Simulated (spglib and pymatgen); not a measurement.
Simulated powder pattern, Co Kα, λ = 1.79026 Å (kinematic, ideal powder, no thermal factors, no anomalous dispersion; the 14 strongest lines at most, above 1 %, up to 2θ = 90°):

| 2θ (°) | I/Imax (%) |
|---|---|
| 25.37 | 5.6 |
| 25.98 | 1.0 |
| 36.63 | 100 |
| 45.83 | 56 |
| 52.10 | 13 |
| 53.11 | 4.2 |
| 60.05 | 24 |
| 71.88 | 30 |
| 78.70 | 23 |
| 84.82 | 9.9 |
| 88.23 | 8.8 |

**Question.** Pick the candidate that matches the pattern.
A. PrCoSb2, P4/nmm, origin choice 1 (No. 129), a = b = 4.3848 Å, c = 9.9442 Å, α = β = γ = 90.00°
B. NdSbPd, P6₃/mmc (No. 194), a = b = 4.5852 Å, c = 8.0518 Å, α = β = 90.00°, γ = 120.00°
C. PrSbPd, P6₃/mmc (No. 194), a = b = 4.5977 Å, c = 8.1527 Å, α = β = 90.00°, γ = 120.00°

**Answer.** C, PrSbPd, P6₃/mmc (No. 194), a = b = 4.5977 Å, c = 8.1527 Å, α = β = 90.00°, γ = 120.00°

Other candidates: NdSbPd, DFT-relaxed, Materials Project mp-1018815; PrCoSb2, DFT-relaxed, Materials Project mp-1078839.

The structure is the DFT-relaxed one (GGA, GGA+U or r2SCAN) of Materials Project entry mp-1018899. (spglib and pymatgen; tolerance 0.01 Å.)
